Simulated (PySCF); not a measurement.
Gas-phase reaction: 2 CuCl + 2 H ⇌ 2 CuH + Cl₂

Method: PySCF energies plus ideal-gas RRHO corrections (1 bar). † marks an energy on the PBE0/def2-TZVP geometry and frequencies; other levels use their own. MP2 and CCSD(T) freeze the core. 6-31G* has spherical d functions here. Open shells (unrestricted): H (multiplicity 2); the rest are closed-shell singlets. Cu: all electrons, no relativistic terms. MP2 isn't extrapolated to the basis-set limit. CCSD(T) isn't extrapolated to the basis-set limit. Warning, large T1 diagnostic: CuCl, CuH (CCSD(T)/def2-TZVPP†).

```tsv
level	ΔH°(298 K), kJ
BLYP/def2-TZVP†	-103
CCSD(T)/def2-TZVPP†	-28
HF/6-31G*	258
MP2/def2-SVP†	68
PBE/def2-SVP	?
PBE0/def2-TZVP	?
ωB97X-V/def2-TZVP†	?
```

### Question
Fill in the missing entries.

### Answer

- PBE/def2-SVP, ΔH°(298 K), kJ: -40
- PBE0/def2-TZVP, ΔH°(298 K), kJ: -27
- ωB97X-V/def2-TZVP†, ΔH°(298 K), kJ: -18
